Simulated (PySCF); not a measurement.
Gas-phase reaction: 4 CH4 + 3 C4H8 (isobutene) = 4 C4H10 (isobutane)

Method: PySCF energies plus ideal-gas RRHO corrections (1 bar). Table values come from the NASA 1993 polynomials. † marks an energy on the PBE0/def2-TZVP geometry and frequencies; other levels use their own. 6-31G* has spherical d functions here. All species are closed-shell singlets.

HF/6-31G* gives ΔH°(298 K) = -174.5 kJ.

**Question.** What does HF/def2-TZVP† give, and where does the table lie?

**Answer.** HF/def2-TZVP†: -125.4 kJ. Table: -190.3 kJ.
